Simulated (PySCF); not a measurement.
PySCF job for difluoro(methoxymethyl)borane (C2H5BF2O), SMILES B(COC)(F)F, PBE/pcSseg-1. Coordinates come from a r2SCAN-D4/def2-SVP optimisation. Other conformers were not sampled.

```python
import numpy as np
from pyscf import gto, scf, dft
from pyscf.prop.nmr import rks as nmr

mol = gto.M(
    atom='''
    C    -0.07755996    2.59885779   -0.00000000
    O     0.41661022    1.28734250   -0.00000000
    C    -0.60028780    0.32317326   -0.00000000
    B    -0.01289884   -1.12965436    0.00000000
    F    -0.83903649   -2.16669593    0.00000000
    F     1.27971537   -1.38159949   -0.00000000
    H     0.78323947    3.28246876    0.00000001
    H    -0.69761740    2.80666641    0.89683406
    H    -0.69761740    2.80666641   -0.89683406
    H    -1.27770780    0.42810138    0.88094076
    H    -1.27770780    0.42810138   -0.88094076
    ''',
    basis='pcSseg-1',
    charge=0,
    spin=0,
    max_memory=1600,
    verbose=3,
)
mf = dft.RKS(mol, xc='pbe')
mf.grids.level = 3
mf.conv_tol = 1e-10
mf.max_cycle = 100
mf.kernel()
n = nmr.NMR(mf)
n.verbose = 2
n.max_cycle_cphf = 60
sigma = n.kernel()
print('atom   isotropic/ppm   span/ppm')
for i, s in enumerate(sigma):
    w = np.linalg.eigvalsh((s + s.T) / 2)
    print(f'{mol.atom_symbol(i):2s}{i + 1:3d} {w.mean():14.3f} {w[2] - w[0]:11.3f}')
```

Output:

```
converged SCF energy = -378.641928310408
atom   isotropic/ppm   span/ppm
C   1        114.758      95.388
O   2        318.906      47.046
C   3        116.857      94.692
B   4         67.006      35.368
F   5        232.504     314.734
F   6        218.707     352.742
H   7         27.420       9.606
H   8         28.107       9.131
H   9         28.107       9.131
H  10         27.966       7.303
H  11         27.966       7.303
```

Self-consistency was reached.
